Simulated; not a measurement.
Unnamed-code run on Rb3Se2O8H (P1, 28 atoms in the cell): self-consistent single point

Method: LDA (PW92), default PAW files made with PBE (plane waves; the unnamed code).

This input was run:

Input for a build of the unnamed code from before 0.2:
```yaml
# Rb3H(SeO4)2
crystal:
  lattice:
    - [7.71030000, -3.04280000, 0.00000000]
    - [7.71030000, 3.04280000, 0.00000000]
    - [-2.34249000, 0.00000000, 10.21228400]
  atoms:
    - { symbol: Rb, position: [0.75189100, 0.24781500, 0.25017800] }
    - { symbol: Rb, position: [0.25120900, 0.75109600, 0.74964000] }
    - { symbol: Rb, position: [0.92423700, 0.46502500, 0.65204700] }
    - { symbol: Rb, position: [0.54180900, 0.07018900, 0.84880300] }
    - { symbol: Rb, position: [0.06906400, 0.54418500, 0.34984700] }
    - { symbol: Rb, position: [0.44943100, 0.93713500, 0.14880000] }
    - { symbol: Se, position: [0.33689200, 0.89343400, 0.45997800] }
    - { symbol: Se, position: [0.11443500, 0.65379600, 0.04341500] }
    - { symbol: Se, position: [0.65415900, 0.11194300, 0.53856600] }
    - { symbol: Se, position: [0.89268400, 0.34569500, 0.96314400] }
    - { symbol: O, position: [0.17443100, 0.14095100, 0.40011700] }
    - { symbol: O, position: [0.86472000, 0.82182800, 0.10647500] }
    - { symbol: O, position: [0.82424000, 0.86146200, 0.59953500] }
    - { symbol: O, position: [0.13922600, 0.17830900, 0.89781000] }
    - { symbol: O, position: [0.18716100, 0.82646000, 0.43988900] }
    - { symbol: O, position: [0.17748400, 0.81346100, 0.06069300] }
    - { symbol: O, position: [0.81382900, 0.17170100, 0.56031000] }
    - { symbol: O, position: [0.82989500, 0.18475300, 0.94066400] }
    - { symbol: O, position: [0.39453300, 0.91072000, 0.61555700] }
    - { symbol: O, position: [0.09506300, 0.59633800, 0.88264000] }
    - { symbol: O, position: [0.60558200, 0.08219800, 0.38171800] }
    - { symbol: O, position: [0.90862800, 0.40125100, 0.11894300] }
    - { symbol: O, position: [0.57905200, 0.67392000, 0.38492200] }
    - { symbol: O, position: [0.32862900, 0.41382900, 0.10767700] }
    - { symbol: O, position: [0.42272200, 0.31969000, 0.61343800] }
    - { symbol: O, position: [0.67120400, 0.58180200, 0.88645300] }
    - { symbol: H, position: [-0.00018800, -0.00005800, -0.00206100] }
    - { symbol: H, position: [-0.00202200, 0.00107000, 0.50080100] }
kpoints:
  mp_grid: { grid: [3, 3, 2] }
hamiltonian:
  xc: lda
  pseudopotentials: { kind: paw }
scf:
  occupations: { method: fermi_dirac, width: 0.136 }
output:
  forces: true
  eigenvalues: true
  stress: true
```

Log, with long lists cut:

```
WARN basis.ecutwfc = 420 eV, the default
WARN dft: RAYON_NUM_THREADS=1 ignored (pool sized by the plan → 1); use --threads N
scf.n_bands auto-derived: 138 (N_el = 216.0; filled up to band 108; 136 by the electrons, moments and atoms)
Pseudopotentials: kind: paw
Pseudopotential: Rb, paw, valence charge 9
Pseudopotential: Se, paw, valence charge 16
Pseudopotential: O, paw, valence charge 6
Pseudopotential: H, paw, valence charge 1
Crystal: 28 atoms, lattice volume = 479.179 Å³
Basis set: ecut = 420 eV, 9365 PW (Γ)
Bands: 138, of which v1, the nominal top of the filled ones, is band 108 counted from 1 (107 counted from 0)
Symmetry: 1 space group operations
Space group: P1 (ITA 1), of the structure as read, at distance tolerance 7.8e-5 Å
k-points: 10 of 18 (time reversal used)
PAW frozen core: Rb, regenerated for the run's functional, and the local potential with it
PAW frozen core: Se, regenerated for the run's functional, and the local potential with it
PAW frozen core: O, regenerated for the run's functional, and the local potential with it
Initial density: superposition of atomic densities (neutral atoms: chi_scale 0, normalization atom), corrected by the library's trained network
Initial wavefunctions: pseudopotential atomic-orbital guess
Eigensolver: davidson
Functional: x = slater, c = lda
SCF iter   1: F=—  HF=-49467.984656 eV  |F-HF|=—  |Δ(HF+E_count)|=         —  Δρ=1.16e-2  dr2=5.71e-1  ethr=1.77e-3  ⟨swp⟩=6.9  Hψ=6444  notcnv=0  defer=23
all-band conjugate gradients solve this SCF's bands
preconditioner: auto → Resta (q_TF=auto, 2.389 Å⁻¹)
SCF iter   2: F=—  HF=-49467.833861 eV  |F-HF|=—  |Δ(HF+E_count)|=   1.51e-1  Δρ=3.65e-3  dr2=3.26e-2  ethr=2.64e-4  ⟨swp⟩=2.0  Hψ=2374  notcnv=0  defer=192
SCF iter   3: F=—  HF=-49467.825343 eV  |F-HF|=—  |Δ(HF+E_count)|=   8.52e-3  Δρ=1.70e-3  dr2=1.01e-2  ethr=1.51e-5  ⟨swp⟩=2.0  Hψ=1935  notcnv=0  defer=192
SCF iter   4: F=—  HF=-49467.824132 eV  |F-HF|=—  |Δ(HF+E_count)|=   1.21e-3  Δρ=1.06e-3  dr2=4.77e-3  ethr=4.65e-6  ⟨swp⟩=2.0  Hψ=1868  notcnv=0  defer=192
SCF iter   5: F=—  HF=-49467.822901 eV  |F-HF|=—  |Δ(HF+E_count)|=   1.23e-3  Δρ=1.91e-4  dr2=2.02e-4  ethr=2.21e-6  ⟨swp⟩=2.0  Hψ=1819  notcnv=0  defer=192
SCF iter   6: F=—  HF=-49467.822886 eV  |F-HF|=—  |Δ(HF+E_count)|=   1.47e-5  Δρ=6.54e-5  dr2=1.91e-5  ethr=9.37e-8  ⟨swp⟩=2.2  Hψ=2107  notcnv=0  defer=192
SCF iter   7: F=—  HF=-49467.823117 eV  |F-HF|=—  |Δ(HF+E_count)|=   2.31e-4  Δρ=2.95e-5  dr2=3.66e-6  ethr=8.87e-9  ⟨swp⟩=2.0  Hψ=1849  notcnv=0  defer=182
SCF iter   8: F=—  HF=-49467.823117 eV  |F-HF|=—  |Δ(HF+E_count)|=   3.04e-8  Δρ=9.07e-6  dr2=3.71e-7  ethr=1.69e-9  ⟨swp⟩=2.0  Hψ=2026  notcnv=0  defer=167
SCF iter   9: F=-49467.823117 eV  HF=-49467.823117 eV  |F-HF|=7.56e-9  |Δ(HF+E_count)|=   1.11e-7  Δρ=2.59e-6  dr2=3.81e-8  ethr=4.63e-11  ⟨swp⟩=12.6  Hψ=6961  notcnv=0
SCF 1 converged in 9 iterations: F = -49467.823117 eV  dr2 = 3.81e-8
SCF converged after 9 iterations
Free energy (F): -49467.823117 eV
Harris-Foulkes:  -49467.823117 eV  (|F-HF|=7.56e-9)
Internal energy: -49467.823115 eV  (E = F + TS)
E sigma→0 (E₀):  -49467.823116 eV
Entropy (-TS):   -0.000002 eV (-0.000 meV/atom)
Fermi energy:    5.050801 eV
--- Per-component energies (eV) ---
  E_band       = -2770.292738
  E_kinetic    = 4446.625822
  E_local      = -24933.035162  (includes V_loc(G=0)·N_el)
  E_nonlocal   = -438.500697
  E_hartree    = 10455.763433
  E_xc         = -2358.012017
  E_vxc        = -2717.910371  (∫ρ·V_xc dr)
  E_paw        = -24841.576734  (= ΣΔE_a)
  E_vpaw       = -39.038521  (= ΣTr[D̂ρ^β])
  E_aug_tail   = 0.036215  (compensation charges beyond the density's cutoff)
  E_ewald      = -11811.171722
  E_core_change = 12.047748  (= ΣΔE_core)
  E_smearing   = -0.000002  (= −TS)
  E_closure    = -0.000000  (closes the sum)
  Σ components = -49467.823117   (vs F -49467.823117, Δ=0.00e0)
--- Forces (eV/Å), atoms counted from 1 ---
  atom   1  Rb     0.02282353    -0.01766348    -0.00697002
  atom   2  Rb    -0.08448182     0.06453855     0.02883180
  atom   3  Rb     0.01634876     0.04350207     0.02110263
  atom   4  Rb     0.03352054     0.03366790    -0.04635550
  atom   5  Rb    -0.06318225     0.00070807     0.00579294
  atom   6  Rb    -0.00405989    -0.14496657     0.11106109
   [... 17 lines left out ...]
  atom  24  O     -0.66087819    -2.47670939     1.67376748
  atom  25  O     -0.42352393     2.07662004     1.01951530
  atom  26  O      0.28728802     0.33628577    -0.12890053
  atom  27  H      0.16132123     0.20192200    -0.01208910
  atom  28  H     -0.11522817     0.17124751     0.08052182
  max |Σ_I F_I| component: 1.44e-5 eV/Å
--- Stress (GPa, compression-positive) ---
       -0.272525       0.095990      -0.105299
        0.095990       0.178300      -0.727534
       -0.105299      -0.727534       0.087089
  P = ⅓ Tr σ = -0.0024 GPa (-0.024 kbar)
  The stress holds the Pulay correction. Without it, at fixed plane waves, as pw.x and ABINIT print it: P = -0.5925 GPa
--- Band table (eV; the first three rows and the last of 10) ---
  k-point 0: bands = ["-46.5591", "-46.5426", "-46.5386", "-46.5018", "-46.4907", "-46.4873", "-46.4807", "-46.4797", "-46.4751", "-46.4656", "-46.4646", "-46.4470", "-46.4258", "-46.4216", "-46.4166", "-46.4128", "-46.4078", "-46.4050", "-46.3617", [...]
  k-point 1: bands = ["-46.5591", "-46.5426", "-46.5386", "-46.5018", "-46.4907", "-46.4873", "-46.4806", "-46.4797", "-46.4751", "-46.4656", "-46.4646", "-46.4470", "-46.4258", "-46.4216", "-46.4166", "-46.4128", "-46.4078", "-46.4049", "-46.3617", [...]
  k-point 2: bands = ["-46.5591", "-46.5426", "-46.5386", "-46.5018", "-46.4907", "-46.4873", "-46.4807", "-46.4797", "-46.4751", "-46.4656", "-46.4646", "-46.4470", "-46.4258", "-46.4216", "-46.4166", "-46.4128", "-46.4078", "-46.4049", "-46.3617", [...]
  k-point 9: bands = ["-46.5591", "-46.5426", "-46.5386", "-46.5018", "-46.4907", "-46.4873", "-46.4807", "-46.4797", "-46.4751", "-46.4656", "-46.4646", "-46.4470", "-46.4258", "-46.4216", "-46.4166", "-46.4128", "-46.4078", "-46.4049", "-46.3617", [...]
```

The run converged in 9 iterations.

The starting cell comes from a database of published, mostly measured structures (it also holds non-ambient and calculated ones), without a prior relaxation at this level. Its atoms were displaced at random from the sites of space group no. 15. Forces in this geometry exceed 1 eV/Å. The unnamed code's pressure includes its estimate of the finite-basis (Pulay) stress. Without the estimate this run gives -0.59 GPa.

Cost on one core of a shared machine: roughly 80 s.
